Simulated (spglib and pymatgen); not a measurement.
```cif
data_Ce4Cl24Cs8Na4
_chemical_formula_sum 'Cs8 Na4 Ce4 Cl24'
_space_group_name_H-M_alt 'Fm-3m'
_space_group_IT_number 225
_space_group_name_Hall '-F 4 2 3'
_cell_length_a 11.11217
_cell_length_b 11.11217
_cell_length_c 11.11217
_cell_angle_alpha 90.000
_cell_angle_beta 90.000
_cell_angle_gamma 90.000
loop_
_atom_site_label
_atom_site_type_symbol
_atom_site_symmetry_multiplicity
_atom_site_Wyckoff_symbol
_atom_site_fract_x
_atom_site_fract_y
_atom_site_fract_z
_atom_site_occupancy
Cs1 Cs 8 c 0.25000 0.25000 0.25000 1
Na1 Na 4 b 0.50000 0.50000 0.50000 1
Ce1 Ce 4 a 0.00000 0.00000 0.00000 1
Cl1 Cl 24 e 0.00000 0.00000 0.24762 1
```

### Question
Treat the ions as point charges Cs +1, Na +1, Ce +3, Cl -1: what are the Madelung potentials and the lattice sum per formula unit?

### Answer
Ewald energy -69.15 eV per Cs2NaCeCl6 (-6672 kJ/mol). Potentials: Cs (8c) -6.98 V, Na (4b) -11.28 V, Ce (4a) -20.80 V, Cl (24e) 8.44 V (zero of potential: the cell average). This is the point-charge term alone, without repulsion, polarisation or covalency.

Structure: Materials Project mp-1079458, relaxed with DFT. Worked out with spglib and pymatgen to 0.01 Å.
